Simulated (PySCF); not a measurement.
AlF, SMILES [F][Al] (connectivity only; charge and spin as stated), neutral, multiplicity 1. Coordinates come from a PBE0-D3(BJ)/def2-TZVPD optimisation.

TDA-PBE/def2-TZVPD run with PySCF 2.14.0 puts the lowest singlet excitations at 5.58, 5.58, 6.54, 6.91, 7.38, 7.44 eV.

What are the lowest excitation roots from ADC(3)/aug-cc-pVDZ (PySCF)? (The exact figures need the calculation; the answer reports its results.)

5.32, 5.32, 6.62, 7.13, 7.81, 7.81 eV. S1 differs by -0.25 eV (second minus first; roots are paired by order, and the bases may differ).
